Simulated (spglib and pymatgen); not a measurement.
Space group Pnma (No. 62); a = 8.214 Å, b = 3.954 Å, c = 13.732 Å, α = 90.00°, β = 90.00°, γ = 90.00°

```tsv
atom	site	symmetry	x	y	z
Ce	4c	.m.	0.0913	0.2500	0.8280
Cr	4c	.m.	0.3390	0.2500	0.0522
Se	4c	.m.	0.0143	0.7500	0.3920
Se	4c	.m.	0.1919	0.2500	0.2124
Se	4c	.m.	0.3412	0.2500	0.4947
```

### Question
Which lines does a powder of this crystal give with neutron radiation (λ = 1.5401 Å)?

### Answer
Simulated powder pattern, neutron, λ = 1.5401 Å (kinematic, ideal powder, no thermal factors, coherent scattering alone; the 30 strongest lines at most, above 1 %, up to 2θ = 90°):

```tsv
2θ (°)	d (Å)	I/Imax (%)	hkl
29.82	2.992	17	(013)
31.79	2.812	61	(113)
32.05	2.789	64	(211)
33.33	2.685	27	(301)
34.00	2.634	38	(204)
34.04	2.631	100	(212)
34.39	2.605	49	(105)
39.92	2.256	23	(015)
45.84	1.977	51	(020)+(215)
48.29	1.882	20	(314)
51.85	1.761	26	(412)
53.24	1.718	35	(117)
54.10	1.693	15	(413)
57.35	1.605	17	(316)
57.85	1.592	21	(321)
58.29	1.581	30	(224)
58.55	1.575	39	(125)
59.73	1.546	18	(118)+(503)
62.64	1.481	22	(512)
65.38	1.426	14	(416)
68.97	1.360	15	(423)
70.59	1.333	29	(309)
75.92	1.252	15	(133)
76.07	1.250	16	(231)
77.18	1.235	27	(232)
79.83	1.200	13	(517)
84.26	1.148	15	(525)
85.28	1.137	15	(703)+(518)
86.34	1.126	13	(620)
88.34	1.105	45	(329)
```

Structure: Materials Project mp-20170, relaxed with DFT. (spglib and pymatgen; tolerance 0.01 Å.)
